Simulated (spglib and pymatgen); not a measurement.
# KAgF₄ in I4/mcm

Space group I4/mcm (No. 140); a = 5.804 Å, b = 5.804 Å, c = 11.592 Å, α = 90.00°, β = 90.00°, γ = 90.00°

```tsv
atom	site	symmetry	x	y	z
K	4a	422	0.0000	0.0000	0.2500
Ag	4d	m.mm	0.0000	0.5000	0.0000
F	16l	..m	0.3313	0.1687	0.1152
```

Task: How many optical modes are there at Γ, of which symmetry, and which show in IR and Raman spectra?

Result: Point group 4/mmm, 12 atoms in the primitive cell, 36 modes. Γ = 2A1g + 2A2g + B1g + 2B2g + 4Eg + A1u + 4A2u + 3B1u + B2u + 6Eu. Acoustic: A2u + Eu. IR active: 3A2u + 5Eu. Raman active: 2A1g + B1g + 2B2g + 4Eg. Silent: 2A2g + A1u + 3B1u + B2u. (Labels as in phonopy's character tables, standard setting.)

Task: Which tensor components does the point group allow?

Result: 
```
Item                                                                                    Value
------------------------  -------------------------------------------------------------------
Point group                                                                             4/mmm
Centre of inversion                                                                       yes
Chiral (Sohncke) group                                                                     no
Spontaneous polarisation                                                            forbidden
Dielectric tensor                                       2 independent; non-zero ε11, ε22, ε33
Piezoelectric tensor                                                                 all zero
Elastic tensor            6 independent; non-zero C11, C12, C13, C22, C23, C33, C44, C55, C66
```

(Cartesian frame: a along x, b in the xy plane; Voigt indices.)

Structure: Materials Project mp-7387, relaxed with DFT. By spglib and pymatgen, symprec 0.01 Å.
